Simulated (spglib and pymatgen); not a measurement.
Space group P-6m2 (No. 187); a = 4.075 Å, b = 4.075 Å, c = 4.050 Å, α = 90.00°, β = 90.00°, γ = 120.00°

```csv
atom,site,symmetry,x,y,z
Dy,1a,-6m2,0.0000,0.0000,0.0000
Zn,1d,-6m2,0.3333,0.6667,0.5000
Si,1f,-6m2,0.6667,0.3333,0.5000
```

List the strongest reflections for Mo Kα radiation (λ = 0.71073 Å).

Simulated powder pattern, Mo Kα, λ = 0.71073 Å (kinematic, ideal powder, no thermal factors, no anomalous dispersion; the 30 strongest lines at most, above 1 %, up to 2θ = 45°):

```json
[
 {"2θ (°)": "10.07", "d (Å)": "4.050", "I/Imax (%)": "3.3", "hkl": "(0001)"},
 {"2θ (°)": "11.56", "d (Å)": "3.529", "I/Imax (%)": "29", "hkl": "(1 0 -1 0)"},
 {"2θ (°)": "15.35", "d (Å)": "2.661", "I/Imax (%)": "100", "hkl": "(1 0 -1 1)"},
 {"2θ (°)": "20.09", "d (Å)": "2.037", "I/Imax (%)": "36", "hkl": "(1 1 -2 0)"},
 {"2θ (°)": "20.21", "d (Å)": "2.025", "I/Imax (%)": "12", "hkl": "(0002)"},
 {"2θ (°)": "22.52", "d (Å)": "1.820", "I/Imax (%)": "3.2", "hkl": "(1 1 -2 1)"},
 {"2θ (°)": "23.24", "d (Å)": "1.765", "I/Imax (%)": "5.1", "hkl": "(2 0 -2 0)"},
 {"2θ (°)": "23.35", "d (Å)": "1.756", "I/Imax (%)": "10.0", "hkl": "(1 0 -1 2)"},
 {"2θ (°)": "25.38", "d (Å)": "1.618", "I/Imax (%)": "25", "hkl": "(2 0 -2 1)"},
 {"2θ (°)": "28.65", "d (Å)": "1.436", "I/Imax (%)": "26", "hkl": "(1 1 -2 2)"},
 {"2θ (°)": "30.90", "d (Å)": "1.334", "I/Imax (%)": "4.3", "hkl": "(2 1 -3 0)"},
 {"2θ (°)": "30.99", "d (Å)": "1.330", "I/Imax (%)": "4.3", "hkl": "(2 0 -2 2)"},
 {"2θ (°)": "32.58", "d (Å)": "1.267", "I/Imax (%)": "23", "hkl": "(2 1 -3 1)"},
 {"2θ (°)": "32.74", "d (Å)": "1.261", "I/Imax (%)": "11", "hkl": "(1 0 -1 3)"},
 {"2θ (°)": "35.17", "d (Å)": "1.176", "I/Imax (%)": "6.6", "hkl": "(3 0 -3 0)"},
 {"2θ (°)": "37.21", "d (Å)": "1.114", "I/Imax (%)": "4.8", "hkl": "(2 1 -3 2)"},
 {"2θ (°)": "38.71", "d (Å)": "1.072", "I/Imax (%)": "6.5", "hkl": "(2 0 -2 3)"},
 {"2θ (°)": "40.83", "d (Å)": "1.019", "I/Imax (%)": "3.9", "hkl": "(2 2 -4 0)"},
 {"2θ (°)": "40.90", "d (Å)": "1.017", "I/Imax (%)": "7.8", "hkl": "(3 0 -3 2)"},
 {"2θ (°)": "41.10", "d (Å)": "1.012", "I/Imax (%)": "1.3", "hkl": "(0004)"},
 {"2θ (°)": "42.58", "d (Å)": "0.979", "I/Imax (%)": "1.6", "hkl": "(3 1 -4 0)"},
 {"2θ (°)": "42.83", "d (Å)": "0.973", "I/Imax (%)": "1.5", "hkl": "(1 0 -1 4)"},
 {"2θ (°)": "43.87", "d (Å)": "0.951", "I/Imax (%)": "8.4", "hkl": "(3 1 -4 1)"},
 {"2θ (°)": "43.99", "d (Å)": "0.949", "I/Imax (%)": "8.3", "hkl": "(2 1 -3 3)"}
]
```

The structure is the DFT-relaxed one (GGA, GGA+U or r2SCAN) of Materials Project entry mp-1225041. Analysis: spglib and pymatgen, 0.01 Å.
